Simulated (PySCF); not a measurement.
dichlorodifluoromethane (CCl2F2), SMILES ClC(F)(Cl)F. Atoms are numbered in the order given.

```xyz
5

F      0.0000    -1.0844     1.1314
C      0.0000     0.0000     0.3485
F      0.0000     1.0844     1.1314
Cl    -1.4723     0.0000    -0.6605
Cl     1.4723     0.0000    -0.6605
```

Coordinates come from a PBE-D3(BJ)/def2-SVP optimisation.

Two levels are set side by side: PBE/pcSseg-1 (PySCF) and B3LYP/pcSseg-1 (PySCF). GIAO shifts against CFCl3 (¹⁹F), HCl (³⁵Cl), TMS (¹³C) at the same level; non-relativistic, no solvent, atoms listed together averaged. Without spin–orbit terms, shifts of atoms bonded to Cl or Br come out too high at both levels. Differences are taken from unrounded values.

| quantity | B3LYP |
|---|---|
| δ(¹⁹F) of F1, F3 (ppm) | -7.6 |
| δ(¹³C) of C2 (ppm) | 154.9 |
| δ(³⁵Cl) of Cl4, Cl5 (ppm) | 509.9 |

Problem. What does PBE give, and how far is it from B3LYP? (An estimate is asked for; the answer gives what the named calculation found.)

Solution. 
```
quantity                     PBE  PBE minus B3LYP
-------------------------  -----  ---------------
δ(¹⁹F) of F1, F3 (ppm)     -13.4             -5.9
δ(¹³C) of C2 (ppm)         156.4              1.5
δ(³⁵Cl) of Cl4, Cl5 (ppm)  520.3             10.4
```

Rough cost on one machine, each run with all the roots and properties that it gave: B3LYP against PBE within a factor of 2.
